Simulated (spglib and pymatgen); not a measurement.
```yaml
crystal:
  lattice:
    - [4.00486, -6.24149, 0.00000]
    - [4.00486, 6.24149, 0.00000]
    - [0.00000, 0.00000, 5.46790]
  atoms:
    - { symbol: Mg, position: [0.71153, 0.89625, 0.25000] }
    - { symbol: Mg, position: [0.28847, 0.10375, 0.75000] }
    - { symbol: Mg, position: [0.89625, 0.71153, 0.75000] }
    - { symbol: Mg, position: [0.10375, 0.28847, 0.25000] }
    - { symbol: Bi, position: [0.59201, 0.40799, 0.25000] }
    - { symbol: Bi, position: [0.40799, 0.59201, 0.75000] }
    - { symbol: As, position: [0.19791, 0.80209, 0.25000] }
    - { symbol: As, position: [0.80209, 0.19791, 0.75000] }
    - { symbol: O, position: [0.88280, 0.11720, 0.00711] }
    - { symbol: O, position: [0.11720, 0.88280, 0.99289] }
    - { symbol: O, position: [0.11720, 0.88280, 0.50711] }
    - { symbol: O, position: [0.88280, 0.11720, 0.49289] }
    - { symbol: O, position: [0.44943, 0.90487, 0.25000] }
    - { symbol: O, position: [0.55057, 0.09513, 0.75000] }
    - { symbol: O, position: [0.90487, 0.44943, 0.75000] }
    - { symbol: O, position: [0.09513, 0.55057, 0.25000] }
    - { symbol: O, position: [0.32973, 0.32973, 0.00000] }
    - { symbol: O, position: [0.67027, 0.67027, 0.00000] }
    - { symbol: O, position: [0.67027, 0.67027, 0.50000] }
    - { symbol: O, position: [0.32973, 0.32973, 0.50000] }
```

Problem. Give it as an XYZ file.

Solution. 
```xyz
20
Lattice="4.0049 -6.2415 0.0000 4.0049 6.2415 0.0000 0.0000 0.0000 5.4679" Properties=species:S:1:pos:R:3 pbc="T T T"
Mg     6.4389     1.1529     1.3670
Mg     1.5708    -1.1529     4.1009
Mg     6.4389    -1.1529     4.1009
Mg     1.5708     1.1529     1.3670
Bi     4.0049    -1.1486     1.3670
Bi     4.0049     1.1486     4.1009
As     4.0049     3.7710     1.3670
As     4.0049    -3.7710     4.1009
O      4.0049    -4.7785     0.0389
O      4.0049     4.7785     5.4290
O      4.0049     4.7785     2.7728
O      4.0049    -4.7785     2.6951
O      5.4238     2.8426     1.3670
O      2.5859    -2.8426     4.1009
O      5.4238    -2.8426     4.1009
O      2.5859     2.8426     1.3670
O      2.6410     0.0000     0.0000
O      5.3687     0.0000     0.0000
O      5.3687     0.0000     2.7340
O      2.6410     0.0000     2.7340
```

Coordinates from mp-561518 of the Materials Project (computed, not measured). (spglib and pymatgen; tolerance 0.01 Å.)
